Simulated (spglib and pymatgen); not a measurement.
## TbWC$_{2}$ in Pnma

Space group Pnma (No. 62); a = 5.734 Å, b = 3.394 Å, c = 10.790 Å, α = β = γ = 90.00°

```tsv
atom	site	symmetry	x	y	z
Tb	4c	.m.	0.0858	0.2500	0.1374
W	4c	.m.	0.0960	0.7500	0.3890
C	4c	.m.	0.1598	0.2500	0.7528
C	4c	.m.	0.2193	0.2500	0.4818
```

Task: What layers does a cut along (110) meet, and what is the surface unit cell?

Result: Surface mesh 6.663 Å × 10.790 Å, angle 90.0°, area 71.89 Å². The stacking repeats (up to a lateral shift) every 2.921 Å. Layers (atoms within 0.1 Å grouped), per mesh:

| layer | height (Å) | atoms | gap to next (Å) |
|---|---|---|---|
| 1 | 0.01 | Tb W | 0.20 |
| 2 | 0.22 | C | 0.17 |
| 3 | 0.39 | C | 0.18 |
| 4 | 0.57 | C | 0.17 |
| 5 | 0.74 | C | 0.20 |
| 6 | 0.94 | W Tb | 0.53 |
| 7 | 1.48 | Tb W | 0.20 |
| 8 | 1.68 | C | 0.17 |
| 9 | 1.85 | C | 0.18 |
| 10 | 2.03 | C | 0.17 |
| 11 | 2.20 | C | 0.20 |
| 12 | 2.40 | W Tb | 0.53 |

Coordinates from mp-1190096 of the Materials Project (computed, not measured). By spglib and pymatgen, symprec 0.01 Å.
